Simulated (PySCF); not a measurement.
Gas-phase reaction: 2 AgH + O = Ag2 + H2O

Method: PySCF energies (xtb for GFN2) plus ideal-gas RRHO corrections (1 bar). † marks an energy on the PBE0/def2-TZVP geometry and frequencies; other levels use their own. CCSD(T) freezes the core. Open shells (unrestricted): O (multiplicity 3, electronic degeneracy 9); the rest are closed-shell singlets. GFN2 has no spin-polarisation term. Spin-orbit splitting is ignored; it lowers the true energy and changes the entropy of O. Ag: scalar-relativistic def2 core potential, no spin-orbit coupling. CCSD(T) isn't extrapolated to the basis-set limit; its ΔH°(298 K) is -578.7 kJ in def2-SVP and -603.1 kJ in def2-TZVPP. The harmonic model lacks anharmonicity and excited electronic states, which grow with temperature; levels with a mode under 35 cm⁻¹ are left out. Warning, large T1 diagnostic: AgH (CCSD(T)/def2-SVP†).

ΔH° and ΔS° at 298 K: BLYP/def2-TZVP† -613 kJ, -124 J/K; CCSD(T)/def2-SVP† -579 kJ, -124 J/K; GFN2-xTB -784 kJ, -123 J/K.

Problem. With the heat capacities included, give log10 K (1 bar) at 500, 600, 1800, 2000, 2500 K from BLYP/def2-TZVP†, CCSD(T)/def2-SVP†, GFN2-xTB.

Solution. 
```tsv
T (K)	BLYP/def2-TZVP†	CCSD(T)/def2-SVP†	GFN2-xTB
500	57.5	53.9	75.5
600	46.8	43.8	61.8
1800	10.8	9.8	15.8
2000	9.0	8.1	13.5
2500	5.7	5.0	9.3
```
